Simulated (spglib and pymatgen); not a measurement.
## Tm5S7: a form to analyse

```
CELL_PARAMETERS angstrom
      6.32165    -1.87919     0.00000
      6.32165     1.87919     0.00000
     -2.86248     0.00000    11.11582
ATOMIC_POSITIONS crystal
  Tm 0.11380 0.11380 0.42270
  Tm 0.88930 0.88930 0.58010
  Tm 0.99960 0.99960 0.00200
  Tm 0.29890 0.29890 0.18490
  Tm 0.69940 0.69940 0.81180
  S  0.65840 0.65840 0.05100
  S  0.34060 0.34060 0.94940
  S  0.04110 0.04110 0.78720
  S  0.95880 0.95880 0.21700
  S  0.74280 0.74280 0.35410
  S  0.26100 0.26100 0.64920
  S  0.50520 0.50520 0.50660
```

Task: Compute the reciprocal basis b1, b2, b3 (a_i·b_j = 2π δ_ij).

Result: rows in 1/Å:
```
 0.4970  -1.6718   0.1280
 0.4970   1.6718   0.1280
 0.0000   0.0000   0.5652
```

Zone volume 0.9392 Å⁻³.

Task: How many irreducible k-points remain of a Γ-centred 6×6×2 mesh, with time reversal?

Result: 26 of 72.

The structure is the DFT-relaxed one (GGA, GGA+U or r2SCAN) of Materials Project entry mp-1216618. Analysis: spglib and pymatgen, 0.01 Å.
